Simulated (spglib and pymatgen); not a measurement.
```yaml
crystal:
  lattice:
    - [3.97752, 0.00000, 0.00000]
    - [0.00000, 3.97752, 0.00000]
    - [0.00000, 0.00000, 3.97752]
  atoms:
    - { symbol: La, position: [0.50000, 0.50000, 0.50000] }
    - { symbol: Mg, position: [0.00000, 0.00000, 0.00000] }
```

Question: Compute the reciprocal basis b1, b2, b3 (a_i·b_j = 2π δ_ij).

Answer: rows in 1/Å:
```
1.5797  0.0000  0.0000
0.0000  1.5797  0.0000
0.0000  0.0000  1.5797
```

Zone volume 3.942 Å⁻³.

Question: Reduce the Γ-centred 6×6×6 Monkhorst–Pack mesh by symmetry and time reversal: how many points are left?

Answer: 20 of 216.

Coordinates from mp-1104 of the Materials Project (computed, not measured). Analysis: spglib and pymatgen, 0.01 Å.
